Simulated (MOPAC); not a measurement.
MOPAC input (MNDO):

```
MNDO PRECISE GNORM=0.05 LET XYZ UHF MS=0.5 GEO-OK AUX(PRECISION=9) THREADS=1
C2H5S

C     1.59577276 1    0.60735249 1   -0.00303790 1
C     0.14939776 1    0.86597711 1    0.00265968 1
S    -0.77340361 1   -0.76710447 1   -0.00024781 1
H    -2.01153521 1   -0.23982881 1    0.00574246 1
H    -0.16070442 1    1.40486001 1    0.89644844 1
H    -0.16656328 1    1.41134253 1   -0.88512502 1
H     2.12416867 1    0.42528553 1    0.92200877 1
H     2.11806883 1    0.43203467 1   -0.93284027 1
```

From the last part of the output:

```
                                                       MOPAC v23.2.5 Linux

          FINAL HEAT OF FORMATION =         16.52384 KCAL/MOL =      69.13576 KJ/MOL

          COSMO AREA              =         99.26 SQUARE ANGSTROMS
          COSMO VOLUME            =         83.32 CUBIC ANGSTROMS

          GRADIENT NORM           =          0.02352          =       0.00832 PER ATOM
          IONIZATION POTENTIAL    =          9.716858 EV
          ALPHA SOMO LUMO (EV)    =         -9.717  1.905
          BETA  SOMO LUMO (EV)    =         -9.717  0.669
          NO. OF ALPHA ELECTRONS  =         10
          NO. OF BETA  ELECTRONS  =          9
          MOLECULAR WEIGHT        =         61.1215         POINT GROUP:  Cs

          MOLECULAR DIMENSIONS (Angstroms)

            Atom       Atom       Distance
            H     7    H     4     4.28153
            H     8    H     5     2.59899
            S     3    H     6     2.23726

          SCF CALCULATIONS        =         21

   ATOM   CHEMICAL          X               Y               Z
  NUMBER   SYMBOL      (ANGSTROMS)     (ANGSTROMS)     (ANGSTROMS)

     1       C          1.57658764  *   0.56087289  *  -0.00314431  *
     2       C          0.11732435  *   0.80174291  *   0.00253801  *
     3       S         -0.74571458  *  -0.70096003  *  -0.00009732  *
     4       H         -1.98254647  *  -0.29274801  *   0.00543177  *
     5       H         -0.17189021  *   1.39898708  *   0.89680836  *
     6       H         -0.17775089  *   1.40547468  *  -0.88544650  *
     7       H          2.13125938  *   0.46220802  *   0.92091626  *
     8       H          2.12514735  *   0.46891563  *  -0.93153689  *

                             CARTESIAN COORDINATES

   1    C        1.576587644     0.560872888    -0.003144312
   2    C        0.117324353     0.801742910     0.002538011
   3    S       -0.745714580    -0.700960028    -0.000097324
   4    H       -1.982546467    -0.292748007     0.005431767
   5    H       -0.171890209     1.398987079     0.896808357
   6    H       -0.177750886     1.405474679    -0.885446498
   7    H        2.131259379     0.462208015     0.920916263
   8    H        2.125147350     0.468915634    -0.931536886

           Empirical Formula: C2 H5 S  =     8 atoms

      MOLECULAR POINT GROUP   :   Cs

          ALPHA EIGENVALUES
 -35.62809 -25.51860 -20.73446 -16.05227 -15.69994 -14.04389 -13.44536 -12.15110
  -9.75363  -9.71720   1.90504   2.39777   3.27339   3.97829   4.59854   4.66049
   5.18558

           BETA EIGENVALUES
 -34.93961 -24.63766 -20.56284 -15.90814 -15.53607 -13.80752 -13.32056 -12.02396
  -9.71686   0.66914   2.19753   2.56763   3.28878   4.14925   5.01512   5.42780
   5.45184

              NET ATOMIC CHARGES AND DIPOLE CONTRIBUTIONS

  ATOM NO.   TYPE          CHARGE      No. of ELECS.   s-Pop       p-Pop
    1          C          -0.102746        4.1027     1.26959     2.83315
    2          C          -0.063023        4.0630     1.22602     2.83700
    3          S           0.057877        5.9421     1.82919     4.11294
    4          H          -0.031029        1.0310     1.03103
    5          H           0.016445        0.9836     0.98355
    6          H           0.016444        0.9836     0.98356
    7          H           0.053017        0.9470     0.94698
    8          H           0.053016        0.9470     0.94698
 DIPOLE           X         Y         Z       TOTAL
 POINT-CHG.     0.331    -0.212    -0.002     0.393
 HYBRID        -0.614     1.660     0.008     1.770
 SUM           -0.283     1.448     0.006     1.476

          ATOMIC ORBITAL ELECTRON POPULATIONS

     Atom    s        px        py        pz
    1  C   1.26959   0.90099   1.00155   0.93061
    2  C   1.22602   0.95700   0.93152   0.94848
    3  S   1.82919   0.97348   1.15299   1.98646
    4  H   1.03103
    5  H   0.98355
    6  H   0.98356
    7  H   0.94698
    8  H   0.94698

                    (SZ)    =    0.500000
                    (S**2)  =    0.760099

          ATOMIC ORBITAL SPIN POPULATIONS

    Atom   Total    s     px     py     pz
         Atomic
    1  C  1.1194  0.056  0.071  0.939  0.053
    2  C -0.0944 -0.009 -0.049 -0.027 -0.009
    3  S  0.0544  0.003  0.009  0.043 -0.000
    4  H -0.0005 -0.000
    5  H  0.0142  0.014
    6  H  0.0142  0.014
    7  H -0.0537 -0.054
    8  H -0.0537 -0.054

 **********************
 *                    *
 * JOB ENDED NORMALLY *
 *                    *
 **********************

 == MOPAC DONE ==
```
